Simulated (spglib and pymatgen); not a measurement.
Simulated powder pattern, Cu Kα, λ = 1.54184 Å (kinematic, ideal powder, no thermal factors, no anomalous dispersion; the 14 strongest lines at most, above 1 %, up to 2θ = 90°):

| 2θ (°) | I/Imax (%) |
|---|---|
| 25.02 | 48 |
| 28.58 | 100 |
| 35.68 | 39 |
| 45.55 | 9.6 |
| 46.33 | 59 |
| 51.35 | 8.6 |
| 52.67 | 15 |
| 57.94 | 13 |
| 59.16 | 16 |
| 59.82 | 13 |
| 71.04 | 8.5 |
| 71.63 | 17 |
| 76.64 | 11 |
| 84.78 | 8.4 |

**Question.** Pick the candidate that matches the pattern.
A) RbNbCl6, C2/c (No. 15), a = 12.0883 Å, b = 6.2777 Å, c = 12.2077 Å, α = γ = 90.00°, β = 101.71°
B) Rb2NbCl6, Fm-3m (No. 225), a = b = c = 10.0863 Å, α = β = γ = 90.00°
C) RbIO3, R3m, hexagonal axes (No. 160), a = b = 6.3755 Å, c = 7.8663 Å, α = β = 90.00°, γ = 120.00°
D) Rb3NbO8, I-42m (No. 121), a = b = 7.1178 Å, c = 7.9660 Å, α = β = γ = 90.00°

**Answer.** D, Rb3NbO8, I-42m (No. 121), a = b = 7.1178 Å, c = 7.9660 Å, α = β = γ = 90.00°

Other candidates: Rb2NbCl6, DFT-relaxed, Materials Project mp-571513; RbIO3, DFT-relaxed, Materials Project mp-27193; RbNbCl6, DFT-relaxed, Materials Project mp-1209219.

The structure is the DFT-relaxed one (GGA, GGA+U or r2SCAN) of Materials Project entry mp-9808. By spglib and pymatgen, symprec 0.01 Å.
